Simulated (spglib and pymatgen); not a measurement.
# V₂Pb₃O₈: one structure

This cell was written in a non-standard basis with a shifted origin.

```cif
data_O8Pb3V2
_chemical_formula_sum 'O8 Pb3 V2'
_space_group_name_H-M_alt 'P 1'
_space_group_IT_number 1
_cell_length_a 5.81319
_cell_length_b 7.54609
_cell_length_c 13.92769
_cell_angle_alpha 157.345
_cell_angle_beta 77.954
_cell_angle_gamma 90.000
loop_
_space_group_symop_operation_xyz
  'x, y, z'
loop_
_atom_site_label
_atom_site_type_symbol
_atom_site_fract_x
_atom_site_fract_y
_atom_site_fract_z
_atom_site_occupancy
O1 O 0.92942 0.20692 0.67164 1
O2 O 0.98091 0.66137 0.56867 1
O3 O 0.01120 0.12515 0.00216 1
O4 O 0.51713 0.11329 0.49623 1
O5 O 0.48684 0.64951 0.06274 1
O6 O 0.56862 0.56773 0.39326 1
O7 O 0.51713 0.12515 0.00216 1
O8 O 0.98091 0.64951 0.06274 1
Pb1 Pb 0.44992 0.68643 0.63066 1
Pb2 Pb 0.24902 0.88733 0.03245 1
Pb3 Pb 0.04812 0.08822 0.43424 1
V1 V 0.65350 0.48285 0.22349 1
V2 V 0.84454 0.29181 0.84141 1
```

**Question.** Reduce this cell to its standard setting and name the space group.

**Answer.** Trigonal, point group -3m, Pearson symbol hR13; the primitive cell holds 13 atoms. Sites, in one of the equivalent choices of origin:

Space group R-3m, hexagonal axes (No. 166); a = b = 5.8132 Å, c = 20.2759 Å, α = β = 90.00°, γ = 120.00°

```json
[
 {"atom": "V", "site": "6c", "symmetry": "3m", "x": "0.0000", "y": "0.0000", "z": "0.4045"},
 {"atom": "Pb", "site": "6c", "symmetry": "3m", "x": "0.0000", "y": "0.0000", "z": "0.2009"},
 {"atom": "Pb", "site": "3a", "symmetry": "-3m", "x": "0.0000", "y": "0.0000", "z": "0.0000"},
 {"atom": "O", "site": "6c", "symmetry": "3m", "x": "0.0000", "y": "0.0000", "z": "0.3196"},
 {"atom": "O", "site": "18h", "symmetry": ".m", "x": "0.1686", "y": "0.3373", "z": "0.0995"}
]
```

The structure is the DFT-relaxed one (GGA, GGA+U or r2SCAN) of Materials Project entry mp-21322. Worked out with spglib and pymatgen to 0.01 Å.
